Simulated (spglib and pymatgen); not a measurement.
Space group P2₁2₁2₁ (No. 19); a = 5.2045 Å, b = 8.9831 Å, c = 9.8377 Å, α = β = γ = 90.00°

```tsv
atom	site	symmetry	x	y	z
Er	4a	1	0.0187	0.3961	0.0371
Er	4a	1	0.0392	0.2829	0.6341
Te	4a	1	0.0384	0.0049	0.1491
O	4a	1	0.9122	0.1556	0.0290
O	4a	1	0.1687	0.5510	0.1987
O	4a	1	0.3109	0.1419	0.7628
O	4a	1	0.3213	0.1405	0.1795
O	4a	1	0.2341	0.3850	0.4295
O	4a	1	0.2568	0.0854	0.5047
```

Primitive lattice vectors (Å):
```
5.2045  0.0000  0.0000
0.0000  8.9831  0.0000
0.0000  0.0000  9.8377
```

### Question
Compute the reciprocal basis b1, b2, b3 (a_i·b_j = 2π δ_ij).

### Answer
rows in 1/Å:
```
1.2073  0.0000  0.0000
0.0000  0.6994  0.0000
0.0000  0.0000  0.6387
```

Zone volume 0.5393 Å⁻³.

### Question
How many irreducible k-points remain of a Γ-centred 10×6×6 mesh, with time reversal?

### Answer
96 of 360.

Structure: Materials Project mp-774557, relaxed with DFT. Worked out with spglib and pymatgen to 0.01 Å.
